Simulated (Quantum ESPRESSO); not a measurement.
Field gradients of K2RbGaF6 from PBE PAW (JTH datasets; density from pw.x of a modified build of Quantum ESPRESSO, gradients reconstructed from it by a script). The input of pw.x:

```
&CONTROL
  calculation = 'scf'
  prefix = 'x'
  pseudo_dir = './pseudo'
  outdir = './out'
  tprnfor = .true.
/
&SYSTEM
  ibrav = 0
  nat = 10
  ntyp = 4
  ecutwfc = 45
  ecutrho = 180
  occupations = 'fixed'
  nbnd = 45
/
&ELECTRONS
  conv_thr = 1e-11
/
ATOMIC_SPECIES
K 39.098 K.GGA_PBE-JTH.UPF
Rb 85.468 Rb.GGA_PBE-JTH.UPF
Ga 69.723 Ga.GGA_PBE-JTH.UPF
F 18.998 F.GGA_PBE-JTH.UPF
CELL_PARAMETERS angstrom
    0.000000000000     4.544145000000     4.544145000000
    4.544145000000     0.000000000000     4.544145000000
    4.544145000000     4.544145000000     0.000000000000
ATOMIC_POSITIONS crystal
K      0.750000000000     0.750000000000     0.750000000000
K      0.250000000000     0.250000000000     0.250000000000
Rb     0.500000000000     0.500000000000     0.500000000000
Ga     0.000000000000     0.000000000000     0.000000000000
F      0.788340000000     0.211660000000     0.211660000000
F      0.211660000000     0.788340000000     0.788340000000
F      0.211660000000     0.788340000000     0.211660000000
F      0.788340000000     0.211660000000     0.788340000000
F      0.211660000000     0.211660000000     0.788340000000
F      0.788340000000     0.788340000000     0.211660000000
K_POINTS automatic
4 4 4 0 0 0
```
The cell comes from the Materials Project (a computed structure). It is K2RbGaF6 in Fm-3m; whether this form has been observed was not checked. Stability against distortions was not tested.

Vzz is the sum of three terms, each taken along its main axis: the smooth valence density, the ions (nucleus and frozen core) with the augmentation charges of all other spheres, and the all-electron minus smooth density in the atom's own sphere. The split hangs on the datasets.  Cores are frozen. Against all-electron runs on small test molecules, this scheme's |Vzz| missed by −6 to +4 % (−29 % in KF) on F.

```tsv
site	smooth valence density	ions and other spheres	own sphere	Vzz (a.u.)
F (atoms 5, 6, 7, 8, 9, 10)	-0.188	0.334	(withheld)	(withheld)
```

Problem. Complete the blanks.

Solution. 
- F (atoms 5, 6, 7, 8, 9, 10), own sphere: 0.660
- F (atoms 5, 6, 7, 8, 9, 10), Vzz (a.u.): 0.805
